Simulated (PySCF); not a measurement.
Gas-phase reaction: GeH2 + 2 Ge(OH)4 = 3 GeO + 5 H2O

Computed with PySCF (xtb for GFN2) and rigid-rotor harmonic-oscillator thermochemistry at 1 bar. † marks an energy on the PBE0/def2-TZVP geometry and frequencies; other levels use their own. 6-31G* has spherical d functions here. All species are closed-shell singlets. B3LYP is the form with VWN-RPA correlation. Ge: all electrons, no relativistic terms. GeH2, Ge(OH)4: computed as isolated molecules; such fragments, hydroxides, amides, oligomers or adducts are transient or little studied in the gas.

```csv
level,"ΔH°(298 K), kJ"
B3LYP/6-31G*,…
BLYP/def2-TZVP†,312
GFN2-xTB,…
HF/def2-TZVP†,663
ωB97M-V/def2-TZVP†,533
```

### Question
Fill in the missing entries.

### Answer

- B3LYP/6-31G*, ΔH°(298 K), kJ: 456
- GFN2-xTB, ΔH°(298 K), kJ: 245
